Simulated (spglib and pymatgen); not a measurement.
# ErCo3Ge2: a form to analyse

```yaml
crystal:
  lattice:
    - [5.24505, 0.00000, 0.00000]
    - [-2.62253, 4.54235, 0.00000]
    - [0.00000, 0.00000, 3.68396]
  atoms:
    - { symbol: Er, position: [0.00000, 0.00000, 0.88881] }
    - { symbol: Co, position: [0.50000, 0.50000, 0.45952] }
    - { symbol: Co, position: [0.00000, 0.50000, 0.45952] }
    - { symbol: Co, position: [0.50000, 0.00000, 0.45952] }
    - { symbol: Ge, position: [0.66667, 0.33333, 0.96314] }
    - { symbol: Ge, position: [0.33333, 0.66667, 0.96314] }
```

Question: Compute the reciprocal basis b1, b2, b3 (a_i·b_j = 2π δ_ij).

Answer: rows in 1/Å:
```
1.1979  0.6916  0.0000
0.0000  1.3832  0.0000
0.0000  0.0000  1.7056
```

Zone volume 2.826 Å⁻³.

Question: How many irreducible k-points remain of a Γ-centred 12×12×12 mesh, with time reversal?

Answer: 133 of 1728.

Structure: Materials Project mp-1225582, relaxed with DFT. Analysis: spglib and pymatgen, 0.01 Å.
